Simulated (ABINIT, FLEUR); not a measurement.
A FLEUR input for a self-consistent single point of VPt (P1, 2 atoms in the cell) (DFT, LDA (Vosko-Wilk-Nusair), all-electron FLAPW (FLEUR), scalar-relativistic valence):

Input of the input generator:

```
VPt
&input film=f /
2.6862700000 0.0000000000 0.0000000000
0.0000000000 2.6862700000 0.0000000000
0.0000000000 0.0000000000 3.8925800000
1.8897261246
1.0 1.0 1.0

2
23 0.4717820000 0.4625640000 0.5083590000
78 0.0282180000 0.0374360000 -0.0083590000

&comp jspins=1 /
&exco xctyp='vwn' /
&kpt div1=8 div2=8 div3=6 gamma=t /
&end /
```

```xml
<?xml version="1.0" encoding="UTF-8" standalone="no"?>
<fleurInput fleurInputVersion="0.39">
   <comment>
      VPt                                                                                                 
   </comment>
   <calculationSetup>
      <cutoffs Kmax="3.7" Gmax="13.0" GmaxXC="13.0" numbands="0"/>
      <scfLoop itmax="100" minDistance="0.00001" maxIterBroyd="99" imix="Anderson" alpha="0.05" precondParam="0.0" spinf="2.0"/>
      <coreElectrons ctail="T" frcor="F" kcrel="0" coretail_lmax="0"/>
      <xcFunctional name="vwn" relativisticCorrections="F"/>
      <magnetism jspins="1"/>
      <soc l_soc="F" theta="0.0" phi="0.0" spav="F"/>
      <expertModes spex="0" secvar="F"/>
      <geometryOptimization l_f="T" forcealpha="1.0" forcemix="BFGS" epsdisp="0.00001" epsforce="0.00001"/>
      <ldaU l_linMix="F" mixParam="0.05" spinf="1.0"/>
   </calculationSetup>
   <cell>
      <bzIntegration valenceElectrons="29.0" mode="gauss" fermiSmearingEnergy="0.00499791">
         <kPointListSelection listName="default-1"/>
         <!-- k-points included here -->
         <xi:include xmlns:xi="http://www.w3.org/2001/XInclude" href="kpts.xml"> </xi:include>
      </bzIntegration>
      <!-- symmetry operations included here -->
      <xi:include xmlns:xi="http://www.w3.org/2001/XInclude" href="sym.xml"> </xi:include>
      <bulkLattice scale="1.0">
         <bravaisMatrix>
            <row-1>    5.0763145967292420     0.0000000000000000     0.0000000000000000</row-1>
            <row-2>    0.0000000000000000     5.0763145967292420     0.0000000000000000</row-2>
            <row-3>    0.0000000000000000     0.0000000000000000     7.3559101180954682</row-3>
         </bravaisMatrix>
      </bulkLattice>
   </cell>
   <atomSpecies>
      <species name="Vanadium (V)" element="V" atomicNumber="23">
         <mtSphere radius="2.17" gridPoints="763" logIncrement="0.016"/>
         <atomicCutoffs lmax="8" lnonsphr="6"/>
         <electronConfig flipSpins="F">
            <coreConfig>(1s1/2) (2s1/2) (2p1/2) (2p3/2)</coreConfig>
            <valenceConfig>(3s1/2) (3p1/2) (3p3/2) (4s1/2) (3d3/2) (3d5/2)</valenceConfig>
            <stateOccupation state="(3d3/2)" spinUp="0.6" spinDown="0.6"/>
            <stateOccupation state="(3d5/2)" spinUp="0.9" spinDown="0.9"/>
         </electronConfig>
         <energyParameters s="4" p="4" d="3" f="4"/>
         <lo type="SCLO" l="0" n="3" eDeriv="0"/>
         <lo type="SCLO" l="1" n="3" eDeriv="0"/>
      </species>
      <species name="Platinum (Pt)" element="Pt" atomicNumber="78">
         <mtSphere radius="2.17" gridPoints="763" logIncrement="0.017"/>
         <atomicCutoffs lmax="8" lnonsphr="6"/>
         <electronConfig flipSpins="F">
            <coreConfig>(1s1/2) (2s1/2) (2p1/2) (2p3/2) (3s1/2) (3p1/2) (3p3/2) (4s1/2) (3d3/2) (3d5/2) (4p1/2) (4p3/2) (5s1/2) (4d3/2) (4d5/2) (4f5/2) (4f7/2)</coreConfig>
            <valenceConfig>(5p1/2) (5p3/2) (6s1/2) (5d3/2) (5d5/2)</valenceConfig>
            <stateOccupation state="(6s1/2)" spinUp="0.5" spinDown="0.5"/>
            <stateOccupation state="(5d3/2)" spinUp="1.8" spinDown="1.8"/>
            <stateOccupation state="(5d5/2)" spinUp="2.7" spinDown="2.7"/>
         </electronConfig>
         <energyParameters s="6" p="6" d="5" f="5"/>
         <lo type="SCLO" l="1" n="5" eDeriv="0"/>
      </species>
   </atomSpecies>
   <atomGroups>
      <atomGroup species="Vanadium (V)">
         <relPos label="                   1">.4717820000 .4625640000 -.4916410000</relPos>
         <force calculate="T" relaxXYZ="TTT"/>
      </atomGroup>
      <atomGroup species="Platinum (Pt)">
         <relPos label="                   2">.0282180000 .0374360000 -.0083590000</relPos>
         <force calculate="T" relaxXYZ="TTT"/>
      </atomGroup>
   </atomGroups>
   <output dos="F" band="F" slice="F">
      <checks vchk="F" cdinf="F"/>
      <bandDOS minEnergy="-.5*Htr" maxEnergy="0.5*Htr" sigma="0.015" storeEVData="T"/>
      <vacuumDOS vacdos="F" integ="F" star="F" nstars="0" locx1="0.0" locy1="0.0" locx2="0.0" locy2="0.0" nstm="0" tworkf="0.0"/>
      <unfoldingBand unfoldBand="F" supercellX="1" supercellY="1" supercellZ="1"/>
      <plotting iplot="0" polar="F">
         <plot TwoD="T" vec1="  1.0  0.0  0.0" vec2="  0.0  1.0  0.0" vec3="  0.0  0.0  1.0" zero="  0.0  0.0  0.0" file="plot"/>
      </plotting>
      <chargeDensitySlicing numkpt="0" minEigenval="0.0" maxEigenval="0.0" nnne="0" pallst="F"/>
      <specialOutput eonly="F"/>
      <magneticCircularDichroism mcd="F" energyLo="-10.0" energyUp="0.0"/>
   </output>
  <!-- We include the file relax.xml here to enable relaxations (see documentation) -->
  <xi:include xmlns:xi="http://www.w3.org/2001/XInclude" href="relax.xml"> <xi:fallback/> </xi:include>
</fleurInput>
```

Question: Write the same calculation as an input for ABINIT.

Answer: One input that does it (others would too):

```
# VPt, JTH v2.0 LDA PAW
pp_dirpath "./"
pseudos "V.LDA_PW-JTH.xml, Pt.LDA_PW-JTH.xml"
acell 2.6862700000 2.6862700000 3.8925800000 Angstrom
rprim
         1.0000000000    0.0000000000    0.0000000000
         0.0000000000    1.0000000000    0.0000000000
         0.0000000000    0.0000000000    1.0000000000
natom 2
ntypat 2
znucl 23 78
typat 1 2
xred
         0.4717820000    0.4625640000    0.5083590000
         0.0282180000    0.0374360000    0.9916410000
ecut 60 Ry
pawecutdg 120 Ry
pawxcdev 0
occopt 7
tsmear 0.136 eV
nband 17
kptopt 1
ngkpt 8 8 6
nshiftk 1
shiftk 0 0 0
nstep 60
tolvrs 1.0e-12
prtwf 0
prtden 0
prtvol 1
```

Basis, cutoffs, solver keys and any potentials are the target program's own. This input uses DFT, LDA (PW92), plane waves, PAW (JTH v2.0 LDA PAW). LDA parametrisations can differ slightly between programs.

The starting cell comes from a database of computed structures (which also holds hypothetical and non-ambient phases and stackings), without a prior relaxation at this level. Its atoms were displaced at random from the sites of space group no. 123.
